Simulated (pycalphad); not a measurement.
All values are pycalphad results on the COST 507 light-alloy database (1999) (1 atm), not direct measurements. These are 1990s assessments: newer ones move some temperatures and phases. Phase fractions are per mole of atoms.

Q: Give the equilibrium state of Al-0.2487Zn-8.458Sn (wt.%) at 387 °C.

A: 
```
T = 660.00 K, P = 101325 Pa, N = 1 mol of atoms
G = -23288 J/mol, H = 9908 J/mol, S = 50.30 J/(mol K)  (SER reference)
chemical potentials (J/mol): Al -22874, Zn -57206, Sn -41097
phase             fraction      x(Al)      x(Zn)      x(Sn)
FCC_A1              0.9774     0.9985     0.0011   0.000448
LIQUID              0.0226     0.1037     0.0032     0.8931
```

Q: Give the equilibrium state of Al-0.2487Zn-8.458Sn (wt.%) at 227 °C.

A: 
```
T = 500.00 K, P = 101325 Pa, N = 1 mol of atoms
G = -15848 J/mol, H = 5229 J/mol, S = 42.15 J/(mol K)  (SER reference)
chemical potentials (J/mol): Al -15583, Zn -37967, Sn -27221
phase             fraction      x(Al)      x(Zn)      x(Sn)
FCC_A1              0.9792     0.9988     0.0011   3.72e-05
BCT_A5              0.0208     0.0098   0.000159     0.9900
```

FCC_A1 is fcc; BCT_A5 is bct (Sn).
